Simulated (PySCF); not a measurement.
Gas-phase reaction: 3 BF₂OH + BH₃ + 6 F = 3 BF₃.H₂O + BF₃

Computed with PySCF and rigid-rotor harmonic-oscillator thermochemistry at 1 bar. † marks an energy on the PBE0/def2-TZVP geometry and frequencies. MP2 freezes the core. Open shells (unrestricted): F (multiplicity 2, electronic degeneracy 6); the rest are closed-shell singlets. Spin-orbit splitting is ignored; it lowers the true energy and changes the entropy of F. Adducts (BF₃.H₂O) have no counterpoise correction, and HF, PBE, BLYP, B3LYP and PBE0 lack dispersion. BF₂OH, BF₃.H₂O: computed as isolated molecules; such fragments, hydroxides, amides, oligomers or adducts are transient or little studied in the gas. MP2 isn't extrapolated to the basis-set limit; its ΔH°(298 K) is -2689.2 kJ in def2-SVP and -2757.5 kJ in def2-TZVPP. The harmonic model lacks anharmonicity and excited electronic states, which grow with temperature; levels with a mode under 35 cm⁻¹ are left out. Internal rotation in BF₂OH, BF₃.H₂O is treated as a harmonic vibration of one conformer, which makes the entropy rough.

```csv
level,"ΔE electronic, kJ","ΔH°(298 K), kJ","ΔS°(298 K), J/K","ΔG°(1600 K), kJ"
HF/def2-TZVP†,-1848,-1799,-752,-599
MP2/def2-TZVPP†,-2807,-2758,-752,-1558
LDA/def2-TZVP†,-3274,-3225,-752,-2025
ωB97M-V/def2-TZVP†,-2681,-2631,-752,-1432
ωB97X-V/def2-TZVP†,-2652,-2602,-752,-1403
```
ΔH° is lowest at LDA/def2-TZVP† and highest at HF/def2-TZVP†. No reference value is set beside these.
